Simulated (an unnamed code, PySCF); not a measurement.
Zr(OH)4 (H₄O₄Zr), SMILES [OH][Zr]([OH])([OH])[OH], multiplicity 1.

Geometry: PBE-D3(BJ)/def2-SVP. The spin state was assumed, not searched. The isomer is the one that the SMILES or the coordinates give; other isomers of the formula were not compared. The def2 effective core potentials stand for the cores of Zr; spin–orbit coupling is left out. One conformer was computed; it need not be the lowest.

Vertical ionisation energy (IE) and electron affinity (EA) in eV. Rows of orbital energies are one-electron estimates. Where ΔSCF, EOM or ADC give a negative EA the extra electron is unbound and the value depends on the basis.

| level | IE | EA |
|---|---|---|
| −ε(HOMO), −ε(LUMO), ωB97X/def2-TZVP (PySCF) | 10.95 | -1.71 |
| ΔSCF, CAM-B3LYP/def2-TZVPD (unnamed code), final states of multiplicity 2 and 2 | 10.91 | -0.72 |

Question: What vertical singlet–triplet gap does ΔSCF give with CAM-B3LYP/def2-TZVPD (unnamed code)? (The exact figures need the calculation; the answer reports its results.)

Answer: 7.34 eV (triplet above singlet where positive).
